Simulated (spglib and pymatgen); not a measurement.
Rb2NaNdCl6 in Fm-3m

Space group Fm-3m (No. 225); a = b = c = 10.9856 Å, α = β = γ = 90.00°

```tsv
atom	site	symmetry	x	y	z
Rb	8c	-43m	0.2500	0.2500	0.2500
Na	4b	m-3m	0.5000	0.5000	0.5000
Nd	4a	m-3m	0.0000	0.0000	0.0000
Cl	24e	4m.m	0.0000	0.0000	0.2482
```

Problem. What layers does a cut along (110) meet, and what is the surface unit cell?

Solution. Surface mesh 7.768 Å × 10.986 Å, angle 90.0°, area 85.34 Å². The stacking repeats (up to a lateral shift) every 3.884 Å. Layers (atoms within 0.1 Å grouped), per mesh:

```
layer  height (Å)          atoms  formal charge  gap to next (Å)
-----  ----------  -------------  -------------  ---------------
1            0.01            Cl4             -4             1.94
2            1.96  Rb2 Cl2 Na Nd             +4             1.94
```

With formal charges Rb +1, Na +1, Nd +3, Cl -1: every repeat unit of whole layers carries a dipole, Tasker type III (polar); the ideal cut needs charge compensation.

Structure: Materials Project mp-1110702, relaxed with DFT. Worked out with spglib and pymatgen to 0.01 Å.
